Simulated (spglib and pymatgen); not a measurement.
# RbNbAsClO$_{5}$: one structure

```yaml
crystal:
  lattice:
    - [6.78440, 0.00000, 0.00000]
    - [0.00000, 6.78440, 0.00000]
    - [0.00000, 0.00000, 7.88619]
  atoms:
    - { symbol: Rb, position: [0.50000, 0.50000, 0.50000] }
    - { symbol: Rb, position: [0.00000, 0.00000, 0.50000] }
    - { symbol: Nb, position: [0.50000, 0.00000, 0.89903] }
    - { symbol: Nb, position: [0.00000, 0.50000, 0.10097] }
    - { symbol: As, position: [0.00000, 0.00000, 0.00000] }
    - { symbol: As, position: [0.50000, 0.50000, 0.00000] }
    - { symbol: Cl, position: [0.00000, 0.50000, 0.44288] }
    - { symbol: Cl, position: [0.50000, 0.00000, 0.55712] }
    - { symbol: O, position: [0.00000, 0.80229, 0.13625] }
    - { symbol: O, position: [0.69771, 0.50000, 0.13625] }
    - { symbol: O, position: [0.00000, 0.19771, 0.13625] }
    - { symbol: O, position: [0.30229, 0.50000, 0.13625] }
    - { symbol: O, position: [0.50000, 0.69771, 0.86375] }
    - { symbol: O, position: [0.19771, 0.00000, 0.86375] }
    - { symbol: O, position: [0.50000, 0.30229, 0.86375] }
    - { symbol: O, position: [0.80229, 0.00000, 0.86375] }
    - { symbol: O, position: [0.00000, 0.50000, 0.87979] }
    - { symbol: O, position: [0.50000, 0.00000, 0.12021] }
```

Task: Give the reciprocal lattice vectors (with 2π) and the volume of the Brillouin zone.

Result: rows in 1/Å:
```
0.9261  0.0000  0.0000
0.0000  0.9261  0.0000
0.0000  0.0000  0.7967
```

Zone volume 0.6834 Å⁻³.

Task: Reduce the Γ-centred 8×8×6 Monkhorst–Pack mesh by symmetry and time reversal: how many points are left?

Result: 60 of 384.

Structure: Materials Project mp-556645, relaxed with DFT. By spglib and pymatgen, symprec 0.01 Å.
